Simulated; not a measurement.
Input and output of a self-consistent single point for MnBr2 (P-3m1, 3 atoms in the cell) (unnamed code).

Level of theory: PBEsol, default PAW files made with PBE (plane waves; the unnamed code).

```yaml
crystal:
  lattice:
    - [3.93569, 0.00000, 0.00000]
    - [-1.96784, 3.40840, 0.00000]
    - [0.00000, 0.00000, 6.59105]
  atoms:
    - { symbol: Mn, position: [0.00000, 0.00000, 0.00000], spin: 4.0 }
    - { symbol: Br, position: [0.33333, 0.66667, 0.23213] }
    - { symbol: Br, position: [0.66667, 0.33333, 0.76787] }
```
(The spins are starting values, not results.)

Reference input (self-consistent single point, DFT, HSE06, plane waves, default PAW files made with PBE): basis.ecutwfc = 420 eV; kpoints.mp_grid.grid = 4 4 2; hamiltonian.xc = hse06; hamiltonian.pseudopotentials = {kind: paw} (the program's default PAW files); magnetization.spin_polarized = true; scf.occupations.method = fermi_dirac; scf.occupations.width = 0.02 eV. This run's input differs from it in these lines:

Input for the unnamed code:
```diff
@@ -15,3 +15,3 @@
 hamiltonian:
-  xc: hse06
+  xc: pbesol
   pseudopotentials:
```

Output (repeated stretches shortened):

```
SCF iter   1: F=—  HF=-9345.533237 eV  |F-HF|=—  |Δ(HF+E_count)|=         —  Δρ=8.06e-2 (↑8.06e-2 ↓7.21e-2)  dr2=3.02e1  dr2_m=7.52e-2  M=3.908 μB ∫|m|=3.937 μB  β_m=0.30  ethr=3.10e-3  ⟨swp⟩=6.1  Hψ=1671  notcnv=0
Mixer restart at iter 1: flushing history
all-band conjugate gradients solve this SCF's bands
preconditioner: auto → Kerker (q_TF=auto, 2.266 Å⁻¹)
spin=Collinear: Kerker preconditioning applied to the charge; magnetization (m = ρ↑ − ρ↓) channel mixes plain (no charge-response kernel on spin).
   [... lines left out ...]
SCF iter  11: F=—  HF=-9343.685652 eV  |F-HF|=—  |Δ(HF+E_count)|=   8.14e-7  Δρ=2.13e-6 (↑1.67e-6 ↓2.13e-6)  dr2=1.86e-8  dr2_m=1.47e-10  M=5.000 μB ∫|m|=5.001 μB  β_m=0.98  ethr=1.59e-9  ⟨swp⟩=2.2  Hψ=533  notcnv=0  defer=28
SCF iter  12: F=-9343.685652 eV  HF=-9343.685652 eV  |F-HF|=1.71e-9  |Δ(HF+E_count)|=   5.85e-8  Δρ=6.51e-7 (↑3.75e-7 ↓6.51e-7)  dr2=1.56e-9  dr2_m=4.09e-11  M=5.000 μB ∫|m|=5.001 μB  ethr=6.41e-11  ⟨swp⟩=5.9  Hψ=1552  notcnv=0
SCF 1 converged in 12 iterations: F = -9343.685652 eV  dr2 = 1.56e-9
Magnetization: 5.0000 μB (17.0000 up, 12.0000 down)
Absolute magnetization: 5.0001 μB (∫|ρ↑−ρ↓|, with the PAW one-centre terms)
Spin contamination: 0.0083 ħ² per cell (⟨S²⟩ above its minimum at these occupations)
Per-site moments (μB) at R_I (Å): [(4.462046040931697, 1.129982874506919), (0.09907703179960836, 1.129982874506919), (0.09907703179960838, 1.129982874506919)]
Free energy (F): -9343.685652 eV
Internal energy: -9343.685652 eV  (E = F + TS)
E sigma→0 (E₀):  -9343.685652 eV
Fermi energy:    4.493476 eV
--- Forces (eV/Å), atoms counted from 1 ---
  atom   1  Mn     0.00000000     0.00000000     0.00000000
  atom   2  Br     0.00000000    -0.00000000    -0.47696597
  atom   3  Br    -0.00000000     0.00000000     0.47696597
--- Stress (GPa, compression-positive) ---
       -3.385545       0.000000       0.000000
        0.000000      -3.385545      -0.000000
        0.000000      -0.000000      -2.696082
  P = ⅓ Tr σ = -3.1557 GPa (-31.557 kbar)
  The stress holds the Pulay correction. Without it, at fixed plane waves, as pw.x and ABINIT print it: P = -3.1776 GPa
```

The run converged in 12 iterations. 

The starting cell comes from a database of computed structures (which also holds hypothetical and non-ambient phases and stackings), without a prior relaxation at this level. Its lattice was rescaled by a random factor within 2.5 % of one. With one magnetic atom in the cell only a parallel order is possible. With a pressure of about -3 GPa the cell is away from its equilibrium volume at this level. The unnamed code's pressure includes its estimate of the finite-basis (Pulay) stress.
